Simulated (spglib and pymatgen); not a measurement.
**LuCoGe2: one structure**

```
LuCoGe2
1.0
    2.00893    -8.28383     0.00000
    2.00893     8.28383     0.00000
    0.00000     0.00000     4.04207
Lu Co Ge
2 2 4
Direct
  0.11116   0.88884   0.25000
  0.88884   0.11116   0.75000
  0.32198   0.67802   0.25000
  0.67802   0.32198   0.75000
  0.74903   0.25097   0.25000
  0.25097   0.74903   0.75000
  0.45584   0.54416   0.25000
  0.54416   0.45584   0.75000
```

Question: Compute the reciprocal basis b1, b2, b3 (a_i·b_j = 2π δ_ij).

Answer: rows in 1/Å:
```
 1.5638  -0.3792   0.0000
 1.5638   0.3792   0.0000
 0.0000   0.0000   1.5544
```

Zone volume 1.844 Å⁻³.

Question: Reduce the Γ-centred 10×10×8 Monkhorst–Pack mesh by symmetry and time reversal: how many points are left?

Answer: 155 of 800.

The structure is the DFT-relaxed one (GGA, GGA+U or r2SCAN) of Materials Project entry mp-973938. (spglib and pymatgen; tolerance 0.01 Å.)
